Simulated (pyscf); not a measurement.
Structures and frequencies: ωB97X-D3(BJ)/def2-SVP in PySCF. Correlated levels are frozen-core, on RHF or UHF. ΔMP2 is the change of the MP2 total energy from the triple- to the quadruple-zeta basis. Singlets are restricted, triplets unrestricted.

Singlet (Å):
```xyz
5

C     -1.1795    -0.5414     0.0093
Ga    -0.7260     0.5921     1.6295
H     -1.0796    -1.6203     0.2306
H     -2.2181    -0.3667    -0.3278
H     -0.5116    -0.3142    -0.8422
```

Triplet (Å):
```xyz
5

C      0.2776    -0.1318    -0.2083
Ga     0.2519     0.0056    -2.2537
H     -0.2820     0.7585     0.1165
H     -0.2386    -1.0519     0.0927
H      1.3173    -0.0924     0.1394
```

### Question
For these two minima of H₃C–Ga, which spin state lies lower at CCSD(T)/def2-TZVPP + ΔMP2(QZVPP), and by how much (electronic energies)?

### Answer
The singlet, by 52.6 kcal/mol. Zero-point energy shifts E(triplet) − E(singlet) by +0.5 kcal/mol. Other isomers of H₃C–Ga [singlet] were not searched in full and may lie lower. 

E(triplet) − E(singlet) by level (kcal/mol):

```tsv
level	gap
ωB97X-D3(BJ)/def2-TZVP	+53.2
PBE/def2-TZVP	+49.6
r²SCAN/def2-TZVP	+46.2
B3LYP-D3(BJ)/def2-TZVP	+51.9
PBE0-D3(BJ)/def2-TZVP	+48.0
M06-2X/def2-TZVP	+49.0
ωB97M-D3(BJ)/def2-TZVP	+53.4
HF/def2-TZVP	+34.1
MP2/def2-QZVPP	+51.2
CCSD/def2-TZVPP	+49.6
CCSD(T)/def2-TZVPP	+50.1
CCSD(T)/def2-TZVPP + ΔMP2(QZVPP)	+52.6
```

The triplet is the lowest one reached from the SCF start used. The CCSD(T) − MP2 part came from the unnamed code, without density fitting, on the same reference. The frozen core leaves the outer d or s,p core shells of the metals and heavy elements correlated in the MP2 and CC values, and def2-TZVPP describes them poorly, which can shift differences by a few kcal/mol. Elements up to Kr have no core potential and no relativistic terms here.
